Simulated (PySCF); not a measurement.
Gas-phase reaction: 4 C2H5OH + HCHO (formaldehyde) = C4H6 (butadiene) + 5 CH3OH

Computed with PySCF (xtb for GFN2) and rigid-rotor harmonic-oscillator thermochemistry at 1 bar. Table values come from the NASA 1993 polynomials. S°(298 K) at PBE0/def2-TZVP differs from the NASA 1993 table for C2H5OH (-11 J/mol/K); whether the harmonic model or the table's entry is off was not settled. † marks an energy on the PBE0/def2-TZVP geometry and frequencies; other levels use their own. CCSD(T) freezes the core. 6-31G* has spherical d functions here. All species are closed-shell singlets. B3LYP is the form with VWN-RPA correlation. No R ln 2 is added for the mirror-image form of C2H5OH. CCSD(T) isn't extrapolated to the basis-set limit; its ΔH°(298 K) is 191.7 kJ in def2-SVP and 159.1 kJ in def2-TZVPP. The harmonic model lacks anharmonicity and excited electronic states, which grow with temperature; levels with a mode under 35 cm⁻¹ are left out. Internal rotation in C2H5OH, C4H6 (butadiene), CH3OH is treated as a harmonic vibration of one conformer, which makes the entropy rough.

ΔH° and ΔS° at 298 K: table 154 kJ, 137 J/K; B3LYP/def2-TZVP† 140 kJ, 171 J/K; BLYP/def2-TZVP† 126 kJ, 171 J/K; CCSD(T)/def2-SVP† 192 kJ, 171 J/K; GFN2-xTB 170 kJ, 167 J/K; HF/6-31G* 183 kJ, 172 J/K.

### Question
With the heat capacities included, give log10 K at 600, 1000, 1400, 1600, 2500 K for each.

### Answer
```
T (K)  table  B3LYP/def2-TZVP†  BLYP/def2-TZVP†  CCSD(T)/def2-SVP†  GFN2-xTB  HF/6-31G*
-----  -----  ----------------  ---------------  -----------------  --------  ---------
600     -6.3              -3.3             -2.0               -7.7      -6.1       -6.9
1000    -1.0               1.5              2.3               -1.2      -0.2       -0.6
1400     1.2               3.5              4.0                1.6       2.3        2.0
1600     1.8               4.1              4.6                2.4       3.0        2.8
2500     3.5               5.5              5.8                4.4       4.8        4.7
```
Ten kJ in ΔG° is worth 0.87 decades in K at 600 K and 0.21 at 2500 K. Holding ΔH° and ΔS° at their 298 K values would give 3.9 (table), 6.0 (B3LYP/def2-TZVP†), 6.3 (BLYP/def2-TZVP†) at 2500 K.
